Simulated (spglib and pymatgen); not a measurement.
```cif
data_Cr2O12Pr2Te2
_chemical_formula_sum 'Pr2 Cr2 Te2 O12'
_space_group_name_H-M_alt 'P-31c'
_space_group_IT_number 163
_space_group_name_Hall '-P 3 2c'
_cell_length_a 5.22507
_cell_length_b 5.22507
_cell_length_c 10.34232
_cell_angle_alpha 90.000
_cell_angle_beta 90.000
_cell_angle_gamma 120.000
loop_
_atom_site_label
_atom_site_type_symbol
_atom_site_symmetry_multiplicity
_atom_site_Wyckoff_symbol
_atom_site_fract_x
_atom_site_fract_y
_atom_site_fract_z
_atom_site_occupancy
Pr1 Pr 2 b 0.00000 0.00000 0.00000 1
Cr1 Cr 2 c 0.33333 0.66667 0.25000 1
Te1 Te 2 d 0.66667 0.33333 0.25000 1
O1 O 12 i 0.37390 0.00999 0.35615 1
```

Q: Do the factor-group analysis of the Γ-point phonons.

A: Point group -3m, 18 atoms in the primitive cell, 54 modes. Γ = 3A1g + 5A2g + 8Eg + 4A1u + 6A2u + 10Eu. Acoustic: A2u + Eu. IR active: 5A2u + 9Eu. Raman active: 3A1g + 8Eg. Silent: 5A2g + 4A1u. (Labels as in phonopy's character tables, standard setting.)

Structure: Materials Project mp-1190273, relaxed with DFT. Worked out with spglib and pymatgen to 0.01 Å.
